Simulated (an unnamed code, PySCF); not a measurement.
Reaction (SMILES): CC(C)O + H+ → CC(C)[OH2+]
Each molecule is optimised on its own at B3LYP-D3(BJ)/def2-TZVP (unnamed code), one conformer each, not searched for the lowest.

Property: proton affinity (enthalpy at 298 K, with B3LYP-D3(BJ) rigid-rotor harmonic-oscillator terms from PySCF), positive where the reaction releases energy, in kJ/mol. Cores are frozen in the correlated levels unless marked. Spin-orbit coupling is left out. No relativistic terms. Basis-set limits of correlation are two-point, X^-3; Hartree-Fock from the larger set. The bracket is a focal-point correction in the basis named.

RI-MP2/CBS(cc-pVTZ,cc-pVQZ)+[CCSD(T)-MP2]/cc-pVTZ (unnamed code) gives 796.5 kJ/mol.

### Question
Another calculation gave 790.9 kJ/mol. Which level was it?
(A) SVWN5/def2-TZVPD (unnamed code)
(B) M06-2X/def2-TZVPD (PySCF)
(C) TPSSh/def2-TZVPD (PySCF)

### Answer
B, M06-2X/def2-TZVPD (PySCF). The others give 808.9 (TPSSh), 770.2 (SVWN5) kJ/mol.
